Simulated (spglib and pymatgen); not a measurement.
Space group P6₃/mmc (No. 194); a = b = 8.7217 Å, c = 8.4820 Å, α = β = 90.00°, γ = 120.00°

```tsv
atom	site	symmetry	x	y	z
Hf	12k	.m.	0.1993	0.3986	0.0587
Hf	6h	mm2	0.5411	0.0822	0.2500
Ni	2c	-6m2	0.3333	0.6667	0.2500
W	6h	mm2	0.2235	0.1117	0.2500
W	2a	-3m.	0.0000	0.0000	0.0000
```

All W atoms are moved by 0.15 Å along [111], the rest is kept.

Problem. What space group results, and how do the sites split?

Solution. Monoclinic, point group m (order 2, from 24), Pearson symbol mS56. Geometry alone; nothing is said of energy. Sites in one of the equivalent settings:

Space group Cc (No. 9); a = 8.722 Å, b = 15.107 Å, c = 8.482 Å, α = β = γ = 90.00°

```
atom  site  symmetry       x       y       z
----  ----  --------  ------  ------  ------
Hf      4a         1  0.0000  0.1993  0.9413
Hf      4a         1  0.0000  0.1993  0.5587
Hf      4a         1  0.2989  0.0996  0.4413
Hf      4a         1  0.2011  0.5996  0.0587
Hf      4a         1  0.2011  0.5996  0.4413
Hf      4a         1  0.2989  0.0996  0.0587
Hf      4a         1  0.0000  0.4589  0.2500
Hf      4a         1  0.3117  0.2294  0.7500
Hf      4a         1  0.1883  0.2706  0.2500
Ni      4a         1  0.0000  0.6667  0.2500
W       4a         1  0.0123  0.1117  0.2623
W       4a         1  0.3447  0.4441  0.2623
W       4a         1  0.1799  0.0559  0.7623
W       4a         1  0.0123  0.0000  0.0123
```

Coordinates from mp-1192493 of the Materials Project (computed, not measured). By spglib and pymatgen, symprec 0.01 Å.
